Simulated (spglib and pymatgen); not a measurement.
Space group Cmmm (No. 65); a = 7.888 Å, b = 11.004 Å, c = 3.806 Å, α = β = γ = 90.00°

```csv
atom,site,symmetry,x,y,z
Li,4f,..2/m,0.2500,0.2500,0.5000
Fe,2a,mmm,0.0000,0.0000,0.0000
Br,4h,2mm,0.2666,0.5000,0.5000
Br,4i,m2m,0.0000,0.2400,0.0000
```

**Question.** Decompose the zone-centre vibrations into irreducible representations and say which are IR or Raman active.

**Answer.** Point group mmm, 7 atoms in the primitive cell, 21 modes. Γ = 2Ag + 2B1g + B2g + B3g + Au + 4B1u + 5B2u + 5B3u. Acoustic: B1u + B2u + B3u. IR active: 3B1u + 4B2u + 4B3u. Raman active: 2Ag + 2B1g + B2g + B3g. Silent: Au. (Labels as in phonopy's character tables, standard setting.)

Structure: Materials Project mp-22967, relaxed with DFT. By spglib and pymatgen, symprec 0.01 Å.
